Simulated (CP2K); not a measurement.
Band structure of Ca2H3Br (P1, 6 atoms in the cell).

```
Ca2H3Br
1.0
    3.90294     0.00000     0.00000
   -1.95147     3.38004     0.00000
    0.00000     0.00000     6.85353
Ca H Br
2 3 1
Direct
  0.67656   0.33846   0.18471
  0.33980   0.67080   0.81487
  0.65430   0.32589   0.85108
  0.32767   0.66617   0.15000
  0.99972   0.99906   0.99772
  0.00194   0.99962   0.50162
```

Level of theory: PBEsol, GPW, DZVP-MOLOPT-SR-GTH basis, GTH-PBE potentials (GTH_POTENTIALS) run with CP2K.

Settings: CUTOFF = 500 Ry; REL_CUTOFF = 40 Ry; SMEAR/METHOD = FERMI_DIRAC; ELECTRONIC_TEMPERATURE = 116.05 K; KPOINTS/SCHEME = MONKHORST-PACK 6 6 3; GAMMA_CENTERED = T; XC_FUNCTIONAL = PBE:PBESOL; Ca/BASIS_SET = DZVP-MOLOPT-SR-GTH-q10; Ca/POTENTIAL = GTH-PBE-q10; H/BASIS_SET = DZVP-MOLOPT-SR-GTH-q1; H/POTENTIAL = GTH-PBE-q1; Br/BASIS_SET = DZVP-MOLOPT-SR-GTH-q7; Br/POTENTIAL = GTH-PBE-q7; METHOD = GPW.

The starting cell comes from a database of computed structures (which also holds hypothetical and non-ambient phases and stackings), without a prior relaxation at this level. Its atoms were displaced at random from the sites of space group no. 164. Values carry the incompleteness of an atom-centred basis. The potentials were made for another functional than the one used.

Problem. Predict the gap along the standard path and the places of the band edges.

Solution. The gap along the path is 0.52 eV, from A to a point between H and A|L; the smallest direct gap on it is 0.98 eV.

Levels in eV from the top of the valence band on the SCF mesh, bands 12 to 16:
| point | 12 | 13 | 14 | 15 | 16 |
|---|---|---|---|---|---|
| Γ | -4.62 | -4.62 | -3.87 | -0.26 | 1.47 |
| M | -5.14 | -5.14 | -4.65 | -4.25 | 1.64 |
| K | -5.97 | -4.69 | -4.47 | -4.45 | 0.88 |
| A | -5.03 | -4.63 | -4.63 | 0.14 | 1.12 |
| L | -5.17 | -5.13 | -4.82 | -3.83 | 1.13 |
| H | -6.14 | -4.70 | -4.67 | -4.41 | 1.69 |

Higher empty bands are left out: an atom-centred basis made for the valence describes them poorly.
